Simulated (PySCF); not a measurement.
Gas-phase reaction: SnF₂ + SnO₂ ⇌ 2 SnO + F₂

Energies from PySCF, thermal terms from the rigid-rotor harmonic-oscillator model, ideal gas at 1 bar. † marks an energy on the PBE0/def2-TZVP geometry and frequencies. MP2 freezes the core. All species are closed-shell singlets. Sn: scalar-relativistic def2 core potential, no spin-orbit coupling. SnO₂: computed as isolated molecules; such fragments, hydroxides, amides, oligomers or adducts are transient or little studied in the gas. MP2 isn't extrapolated to the basis-set limit.

ωB97M-V/def2-TZVP† gives ΔH°(298 K) = 547 kJ.

What do ωB97X-V/def2-TZVP†, M06-2X/def2-TZVP†, MP2/def2-TZVPP† give?

ωB97X-V/def2-TZVP†: 557 kJ; M06-2X/def2-TZVP†: 594 kJ; MP2/def2-TZVPP†: 536 kJ. For scale, ΔH°(298 K) is 547 kJ at this level, 557 kJ at ωB97X-V/def2-TZVP†, and runs from 461 to 594 kJ over the 18 levels computed.
